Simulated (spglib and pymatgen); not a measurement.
```cif
data_H6Cl6Sc6
_chemical_formula_sum 'Sc6 H6 Cl6'
_space_group_name_H-M_alt 'R-3m :H'
_space_group_IT_number 166
_space_group_name_Hall '-R 3 2"'
_cell_length_a 3.49525
_cell_length_b 3.49525
_cell_length_c 27.69499
_cell_angle_alpha 90.000
_cell_angle_beta 90.000
_cell_angle_gamma 120.000
loop_
_atom_site_label
_atom_site_type_symbol
_atom_site_symmetry_multiplicity
_atom_site_Wyckoff_symbol
_atom_site_fract_x
_atom_site_fract_y
_atom_site_fract_z
_atom_site_occupancy
Sc1 Sc 6 c 0.00000 0.00000 0.12136 1
H1 H 6 c 0.00000 0.00000 0.19364 1
Cl1 Cl 6 c 0.00000 0.00000 0.39631 1
```

Question: Describe the stacking of atomic layers parallel to (110) and the surface mesh of an ideal cut.

Answer: Surface mesh 6.054 Å × 9.450 Å, angle 102.3°, area 55.89 Å². The stacking repeats (up to a lateral shift) every 1.748 Å. Layers (atoms within 0.1 Å grouped), per mesh:

| layer | height (Å) | atoms | gap to next (Å) |
|---|---|---|---|
| 1 | 0.00 | Cl2 H2 Sc2 | 1.75 |

Structure: Materials Project mp-24081, relaxed with DFT. Analysis: spglib and pymatgen, 0.01 Å.
